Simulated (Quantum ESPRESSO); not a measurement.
Quantum ESPRESSO is run on LaAgO2 (P6_3/mmc, 8 atoms in the cell), and the run fails. The aim is a self-consistent single point with DFT, PBEsol, plane waves, GBRV 1.5 ultrasoft (PBESOL) pseudopotentials.

Input:

```fortran
&control
  calculation = 'scf',
  prefix = 'LaAgO2',
  outdir = './out',
  pseudo_dir = './',
  tprnfor = .true.,
  tstress = .true.,
/
&system
  ibrav = 4,
  A = 3.72563791,
  C = 11.98889800,
  nat = 8,
  ntyp = 4,
  ecutwfc = 40,
  ecutrho = 320,
  occupations = 'smearing',
  smearing = 'gauss',
  degauss = 0.00147,
/
&electrons
  conv_thr = 1.0d-9,
  mixing_beta = 0.5,
/
ATOMIC_SPECIES
La   138.9055  la_pbesol_v1.uspp.F.UPF
Ag   107.8682  ag_pbesol_v1.4.uspp.F.UPF
O     15.9990  o_pbesol_v1.2.uspp.F.UPF
ATOMIC_POSITIONS alat
La    0.00000000    0.00000000    0.00000000
La    0.00000000    0.00000000    1.60897252
Ag    0.00000000    0.57735027    0.80448626
Ag    0.50000000    0.28867514    2.41345877
O     0.00000000    0.57735027    0.27082225
O     0.50000000    0.28867514    2.94712278
O     0.50000000    0.28867514    1.87979477
O     0.00000000    0.57735027    1.33815026
K_POINTS automatic
5 5 2  0 0 0
```

Log, with long lists cut:

```
     This program is part of the open-source Quantum ESPRESSO suite
     for quantum simulation of materials; please cite

 %%%%%%%%%%%%%%%%%%%%%%%%%%%%%%%%%%%%%%%%%%%%%%%%%%%%%%%%%%%%%%%%%%%%%%%%%%%%%%
     Error in routine  card_atomic_species (5010):
     cannot read atomic specie from: ATOMIC_POSITIONS alat
 %%%%%%%%%%%%%%%%%%%%%%%%%%%%%%%%%%%%%%%%%%%%%%%%%%%%%%%%%%%%%%%%%%%%%%%%%%%%%%

     stopping ...
```

Problem. From the messages shown, name the fault and mend the input.

Solution. The fault is a species count that does not match the list of species. The number of species decides how many lines of the species card are read. To fix it, make the count match the list. The program stopped before any SCF iteration.

The sound input it was made from differs as follows (other fixes are possible):
```diff
-  ntyp = 4,
+  ntyp = 3,
```

With that input, the run converged in 13 iterations: free energy E − TS -12586.3385 eV; top of the valence band (on the code's own zero) 8.92 eV; gap on the k-point mesh 3.14 eV; pressure 5.69 GPa; largest force (vector length) 0.046 eV/Å (DFT, PBEsol, plane waves, GBRV 1.5 ultrasoft (PBESOL) pseudopotentials).

On the sound input: the starting cell comes from a database of computed structures (which also holds hypothetical and non-ambient phases and stackings), without a prior relaxation at this level. Its lattice was rescaled by a random factor within 2.5 % of one. With a pressure of about 6 GPa the cell is away from its equilibrium volume at this level.
